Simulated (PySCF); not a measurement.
Gas-phase reaction: 2 AlCl₃.H₂O + OH → Al(OH)₃ + 5 Cl + AlH₂Cl

Computed with PySCF and rigid-rotor harmonic-oscillator thermochemistry at 1 bar. † marks an energy on the PBE0/def2-TZVP geometry and frequencies; other levels use their own. 6-31G* has spherical d functions here. Open shells (unrestricted): OH (multiplicity 2), Cl (multiplicity 2); the rest are closed-shell singlets. Spin-orbit splitting is ignored; it lowers the true energy and changes the entropy of OH, Cl. B3LYP is the form with VWN-RPA correlation. Adducts (AlCl₃.H₂O) have no counterpoise correction, and HF, PBE, BLYP, B3LYP and PBE0 lack dispersion. AlCl₃.H₂O, Al(OH)₃, AlH₂Cl: computed as isolated molecules; such fragments, hydroxides, amides, oligomers or adducts are transient or little studied in the gas.

ωB97M-V/def2-TZVP† gives ΔH°(298 K) = 1374 kJ.

Q: What do BLYP/def2-TZVP†, B3LYP/6-31G*, PBE/def2-SVP give?

A: BLYP/def2-TZVP†: 1213 kJ; B3LYP/6-31G*: 1260 kJ; PBE/def2-SVP: 1403 kJ. For scale, ΔH°(298 K) is 1374 kJ at this level, 1357 kJ at ωB97X-V/def2-TZVP†, and runs from 1002 to 1547 kJ over the 20 levels computed.
